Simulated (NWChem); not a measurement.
|  | SMILES | formula | geometry optimised at |
|---|---|---|---|
| A | C(B(F)N)#CC | C3H5BFN | PBE-D3(BJ)/def2-SVP |
| B | [SiH3]/C=C\F | C2H5FSi | PBE0/def2-SVP |
| C | [AlH2][CH3] | CH5Al | PBE0/def2-SVP |
| D | CC(=O)[SiH2]Cl | C2H5ClOSi | B3LYP/6-31G* (spherical d) |

Question: Rank by dipole moment, lowest first, as NWChem gives it at TPSS/6-31G*. Flexible species stand in one conformer each, which need not be the lowest.

Answer: C (0.81 D), D (1.08 D), B (1.51 D), A (2.36 D)
